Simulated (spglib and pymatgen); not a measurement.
## Lu₅Ge₃C structure problem

Space group P6₃/mcm (No. 193); a = b = 8.2358 Å, c = 6.2773 Å, α = β = 90.00°, γ = 120.00°

```
atom  site  symmetry       x       y       z
----  ----  --------  ------  ------  ------
Lu      4d       3.2  0.3333  0.6667  0.0000
Lu      6g       m2m  0.2190  0.2190  0.7500
Ge      6g       m2m  0.4088  0.4088  0.2500
C       2b      -3.m  0.0000  0.0000  0.0000
```

**Question.** Which reflections appear in the electron diffraction pattern down [011]?

**Answer.** one of each Friedel pair, out to 0.56 1/Å (kinematic intensities, thin crystal, no double diffraction; above 0.5 % of the strongest):

```tsv
hkl	g (1/Å)	d (Å)	I (%)
100	0.140	7.132	1.0
200	0.280	3.566	3.9
2 -1 1	0.290	3.443	1.9
1 1 -1	0.290	3.443	1.9
1 -2 2	0.401	2.496	100
3 -1 1	0.404	2.477	72
2 1 -1	0.404	2.477	72
300	0.421	2.377	63
2 -2 2	0.424	2.356	7.4
0 2 -2	0.424	2.356	7.4
3 -2 2	0.489	2.045	2.6
1 2 -2	0.489	2.045	2.6
4 -1 1	0.530	1.887	1.1
3 1 -1	0.530	1.887	1.1
400	0.561	1.783	10.0
```

The structure is the DFT-relaxed one (GGA, GGA+U or r2SCAN) of Materials Project entry mp-1105603. Analysis: spglib and pymatgen, 0.01 Å.
